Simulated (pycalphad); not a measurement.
All values are pycalphad results on the COST 507 light-alloy database (1999) (1 atm), not direct measurements. The data set is of 1999 and partly superseded. Kinetics are ignored, which matters at the lower temperatures.

# Mn-0.9452Fe (wt.%): equilibrium cooling sequence

```csv
T (°C),phases above,phases below
1244.3,liquid,bcc + liquid
1244.2,bcc + liquid,bcc
1147.4,bcc,bcc + fcc
1146.5,bcc + fcc,fcc
1095.3,fcc,β-Mn + fcc
1094.5,β-Mn + fcc,β-Mn
708.6,β-Mn,α-Mn + β-Mn
708.5,α-Mn + β-Mn,α-Mn
```

Changes were sought between steps of 40 K, so a narrower field can be missed.
